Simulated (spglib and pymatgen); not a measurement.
```yaml
crystal:
  lattice:
    - [2.55601, 1.47571, 4.62452]
    - [-2.55601, 1.47571, 4.62452]
    - [0.00000, -2.95143, 4.62452]
  atoms:
    - { symbol: Ti, position: [0.85288, 0.85288, 0.85288] }
    - { symbol: Ti, position: [0.14712, 0.14712, 0.14712] }
    - { symbol: V, position: [0.65268, 0.65268, 0.65268] }
    - { symbol: V, position: [0.34732, 0.34732, 0.34732] }
    - { symbol: O, position: [0.56314, 0.23402, 0.94577] }
    - { symbol: O, position: [0.43686, 0.76598, 0.05423] }
    - { symbol: O, position: [0.94577, 0.56314, 0.23402] }
    - { symbol: O, position: [0.05423, 0.43686, 0.76598] }
    - { symbol: O, position: [0.23402, 0.94577, 0.56314] }
    - { symbol: O, position: [0.76598, 0.05423, 0.43686] }
```

Problem. Give the reciprocal lattice vectors (with 2π) and the volume of the Brillouin zone.

Solution. rows in 1/Å:
```
 1.2291   0.7096   0.4529
-1.2291   0.7096   0.4529
 0.0000  -1.4192   0.4529
```

Zone volume 2.370 Å⁻³.

Problem. How many irreducible k-points remain of a Γ-centred 5×5×5 mesh, with time reversal?

Solution. 23 of 125.

The structure is the DFT-relaxed one (GGA, GGA+U or r2SCAN) of Materials Project entry mp-755657. By spglib and pymatgen, symprec 0.01 Å.
